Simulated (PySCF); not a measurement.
Gas-phase reaction: 2 H₃SiNH₂ + 5 NH ⇌ 5 NH₃ + 2 SiN

Computed with PySCF (xtb for GFN2) and rigid-rotor harmonic-oscillator thermochemistry at 1 bar. † marks an energy on the PBE0/def2-TZVP geometry and frequencies; other levels use their own. 6-31G* has spherical d functions here. Open shells (unrestricted): NH (multiplicity 3), SiN (multiplicity 2); the rest are closed-shell singlets. GFN2 has no spin-polarisation term. B3LYP is the form with VWN-RPA correlation. H₃SiNH₂: computed as isolated molecules; such fragments, hydroxides, amides, oligomers or adducts are transient or little studied in the gas. The harmonic model lacks anharmonicity and excited electronic states, which grow with temperature; levels with a mode under 35 cm⁻¹ are left out. Internal rotation in H₃SiNH₂ is treated as a harmonic vibration of one conformer, which makes the entropy rough.

ΔH° and ΔS° at 298 K: B3LYP/6-31G* -838 kJ, -36 J/K; B3LYP/def2-TZVP† -903 kJ, -39 J/K; BLYP/def2-TZVP† -1012 kJ, -39 J/K; GFN2-xTB -1913 kJ, -36 J/K.

### Question
With the heat capacities included, give log10 K (1 bar) at 500, 600, 1000, 1400, 1600 K from B3LYP/6-31G*, B3LYP/def2-TZVP†, BLYP/def2-TZVP†, GFN2-xTB.

### Answer
```csv
T (K),B3LYP/6-31G*,B3LYP/def2-TZVP†,BLYP/def2-TZVP†,GFN2-xTB
500,85.4,92.1,103.5,197.6
600,70.5,76.1,85.6,164.1
1000,40.5,43.8,49.5,96.5
1400,27.3,29.7,33.7,67.2
1600,23.1,25.2,28.7,57.9
```
